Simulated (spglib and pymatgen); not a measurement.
Space group Pc (No. 7); a = 5.479 Å, b = 5.792 Å, c = 9.669 Å, α = 90.00°, β = 123.94°, γ = 90.00°

| atom | site | symmetry | x | y | z |
|---|---|---|---|---|---|
| Ca | 2a | 1 | 0.2635 | 0.3045 | 0.2508 |
| Ho | 2a | 1 | 0.7257 | 0.1848 | 0.7490 |
| Mo | 2a | 1 | 0.9995 | 0.7481 | 0.0000 |
| Mo | 2a | 1 | 0.4990 | 0.2528 | 0.0005 |
| O | 2a | 1 | 0.1201 | 0.6984 | 0.2549 |
| O | 2a | 1 | 0.7440 | 0.5655 | 0.4351 |
| O | 2a | 1 | 0.3880 | 0.5596 | 0.0623 |
| O | 2a | 1 | 0.6271 | 0.0399 | 0.4341 |
| O | 2a | 1 | 0.2699 | 0.0506 | 0.0635 |
| O | 2a | 1 | 0.8599 | 0.1877 | 0.2459 |

### Question
List all atoms of the conventional cell.

### Answer
20 atoms, in fractional coordinates:

```
atom       x       y       z
----  ------  ------  ------
Ca    0.2635  0.3045  0.2508
Ca    0.2635  0.6955  0.7508
Ho    0.7257  0.1848  0.7490
Ho    0.7257  0.8152  0.2490
Mo    0.9995  0.2519  0.5000
Mo    0.9995  0.7481  0.0000
Mo    0.4990  0.2528  0.0005
Mo    0.4990  0.7472  0.5005
O     0.1201  0.3016  0.7549
O     0.1201  0.6984  0.2549
O     0.7440  0.4345  0.9351
O     0.7440  0.5655  0.4351
O     0.3880  0.4404  0.5623
O     0.3880  0.5596  0.0623
O     0.6271  0.0399  0.4341
O     0.6271  0.9601  0.9341
O     0.2699  0.0506  0.0635
O     0.2699  0.9494  0.5635
O     0.8599  0.1877  0.2459
O     0.8599  0.8123  0.7459
```

The structure is the DFT-relaxed one (GGA, GGA+U or r2SCAN) of Materials Project entry mp-1041241. (spglib and pymatgen; tolerance 0.01 Å.)
